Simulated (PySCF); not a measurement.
Be3, SMILES [Be]1[Be][Be]1.

Coordinates come from a B3LYP-D3(BJ)/def2-TZVPD optimisation.

These are PBE0/def2-TZVPD (PySCF) values and carry that method's errors.

Symmetry labels are those of the subgroup C2v that the program uses (full group D3h).

List the valence orbital energies around the gap with their symmetry. (Estimate from the structure and the level; the computed values follow.)


```json
[
 {"orbital": "HOMO−5", "symmetry": "A1", "energy (eV)": "-111.35"},
 {"orbital": "HOMO−4", "symmetry": "A1", "energy (eV)": "-111.35"},
 {"orbital": "HOMO−3", "symmetry": "B1", "energy (eV)": "-111.35"},
 {"orbital": "HOMO−2", "symmetry": "A1", "energy (eV)": "-10.16"},
 {"orbital": "HOMO−1", "symmetry": "A1", "energy (eV)": "-5.58"},
 {"orbital": "HOMO", "symmetry": "B1", "energy (eV)": "-5.58"},
 {"orbital": "LUMO", "symmetry": "B2", "energy (eV)": "-2.98"},
 {"orbital": "LUMO+1", "symmetry": "A1", "energy (eV)": "-2.63"},
 {"orbital": "LUMO+2", "symmetry": "A1", "energy (eV)": "-1.57"},
 {"orbital": "LUMO+3", "symmetry": "B1", "energy (eV)": "-1.57"}
]
```
